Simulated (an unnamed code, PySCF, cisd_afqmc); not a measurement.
System: C₂N₂, charge 0, singlet. C2N2 (SMILES N#CC#N).
B3LYP-D3(BJ)/def2-TZVP minimum from the unnamed code:
```xyz
4

N      0.0000     0.0000    -1.8403
C      0.0000     0.0000    -0.6880
C      0.0000     0.0000     0.6880
N      0.0000     0.0000     1.8403
```

Atomisation energy term by term, kcal/mol (programs: unnamed code, cisd_afqmc). Open shells are spin-unrestricted; no spin-orbit coupling. Cores are frozen in correlated methods. Rows without X2C or -DK are non-relativistic. AFQMC/CISD: phaseless, guided by CISD from CCSD amplitudes; bars are statistical, one sigma. Outlying blocks are dropped, and bars are widened where a walk drifts. Over all cases where full CI ran beside it in this data, AFQMC minus full CI had a median of +0.1 mEh and passed +0.4 mEh in a tenth of the cases. CBS(X,Y): correlation extrapolated as X^-3, Hartree-Fock from the larger set (Q,5: extrapolated as (X+1)exp(-9√X)). A bracket is a step between two methods taken in the basis named. 'core' is core correlation in cc-pwCVTZ, 'X2C' scalar relativity in cc-pVTZ-DK, both at CCSD(T). The restricted determinant of C2N2 (N#CC#N, singlet) is unstable towards broken spin symmetry in at least one set run.

```csv
term,basis,kcal/mol
Hartree-Fock,"CBS(cc-pVQZ,cc-pV5Z)",293.52
CCSD correlation,"CBS(cc-pVQZ,cc-pV5Z)",183.81
(T),"CBS(cc-pVQZ,cc-pV5Z)",20.30
CCSDT(Q) - CCSD(T),cc-pVTZ,0.85
core correlation,cc-pwCVTZ,3.42
scalar relativity,"X2C, cc-pVTZ-DK",-0.45
minus zero-point energy,Hessian by PySCF at B3LYP-D3(BJ)/def2-TZVP,-10.30
sum: D0,,491.2
```

The step beyond CCSD(T) by other levels: AFQMC/CISD in cc-pVDZ 1.20 ± 0.21; CCSDT(Q) in cc-pVDZ 1.54; AFQMC/CISD in cc-pVTZ 0.69 ± 0.26 kcal/mol.
